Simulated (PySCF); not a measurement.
SnHF₂Br, SMILES [SnH]([Br])([F])[F].

The structure is a stationary point at B3LYP-D3(BJ)/def2-SVP. The structure was generated by enumeration; whether it is a known compound was not checked. The def2 effective core potentials stand for the cores of Sn; spin–orbit coupling is left out.

Calculation: PySCF with PBE/def2-TZVP.

Gas-phase values at a fixed geometry.

The total energy comes out as -2988.36404 hartree and the point group comes out as Cs. The highest occupied level is -7.91 eV, the lowest empty level is -3.55 eV and the orbital gap is 4.36 eV. The dipole moment is 2.79 D. The quadrupole, principal values (traceless, Buckingham form, about the centre of nuclear charge) comes out as -4.88, -3.78, 8.66 D·Å. The mean static polarisability is 56.8 bohr³ (8.41 Å³). The polarisability, principal values is 47.6, 49.4, 73.2 bohr³.
